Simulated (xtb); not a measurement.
C₂H₂, SMILES [C]=C (connectivity only; charge and spin as stated), neutral, multiplicity 1. All values are semi-empirical tight-binding results from xtb (GFN2-xTB unless named), good for trends rather than for accurate numbers. Geometry optimised at GFN2-xTB. The isomer is the one that the SMILES or the coordinates give; other isomers of the formula were not compared.

Optimised geometry:

```xyz
4

C      0.0000     0.0000    -0.4647
C      0.0000     0.0000     0.8184
H      0.0000    -0.9019    -1.0609
H      0.0000     0.9019    -1.0609
```

Computed properties:
```yaml
point_group_as_xtb_finds_it: C2v
orbital_gap: 2.49 eV
dipole_moment: 2.90 D
zero_point_energy: 14.4 kcal/mol
G − E(el) at 298.15 K (modified RRHO): 1.2 kcal/mol
static polarisability (D4 model): 23.7 bohr³
solvation energy, GFN2-xTB/ALPB(water): -2.4 kcal/mol
solvation energy, GFN2-xTB/ALPB(octanol): -3.6 kcal/mol
```

**Question.** Give the IR lines (harmonic; lines under 4 % of the strongest left out, lines within 3 cm⁻¹ merged). (An estimate is asked for; the answer gives what the named calculation found.)

**Answer.** ν (cm⁻¹): 284 (m), 825 (vs), 1166 (s), 1740 (m), 3039 (w) (against the strongest line: vs over 80 %, s over 45 %, m over 15 %, w over 4 %, vw less)

**Question.** Give the atomic charges and the Wiberg bond orders between heavy atoms. (The exact figures need the calculation; the answer reports its results.)

**Answer.** charges (e) C1 -0.07, C2 -0.14, H3 0.11, H4 0.11. Bond orders C1–C2 2.24.
